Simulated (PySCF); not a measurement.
Gas-phase reaction: GaCl2NH2 + GaH3.NH3 → N2 + 4 H2 + 2 GaCl

Method: PySCF energies (xtb for GFN2) plus ideal-gas RRHO corrections (1 bar). † marks an energy on the PBE0/def2-TZVP geometry and frequencies; other levels use their own. MP2 and CCSD(T) freeze the core. All species are closed-shell singlets. Ga: all electrons, no relativistic terms. Adducts (GaH3.NH3) have no counterpoise correction, and HF, PBE, BLYP, B3LYP and PBE0 lack dispersion. GaCl2NH2, GaH3.NH3: computed as isolated molecules; such fragments, hydroxides, amides, oligomers or adducts are transient or little studied in the gas. MP2 isn't extrapolated to the basis-set limit. CCSD(T) isn't extrapolated to the basis-set limit. Warning, point group unlike the PBE0 one: GaCl2NH2 (GFN2-xTB).

```
level                ΔH°(298 K), kJ
-------------------  --------------
CCSD(T)/def2-TZVPP†             [?]
GFN2-xTB                        [?]
M06-2X/def2-TZVP†               206
MP2/def2-TZVPP†                 [?]
LDA/def2-TZVP†                  380
ωB97M-V/def2-TZVP†              201
```

### Question
Some entries are withheld; supply them.

### Answer

- CCSD(T)/def2-TZVPP†, ΔH°(298 K), kJ: 222
- GFN2-xTB, ΔH°(298 K), kJ: 361
- MP2/def2-TZVPP†, ΔH°(298 K), kJ: 242
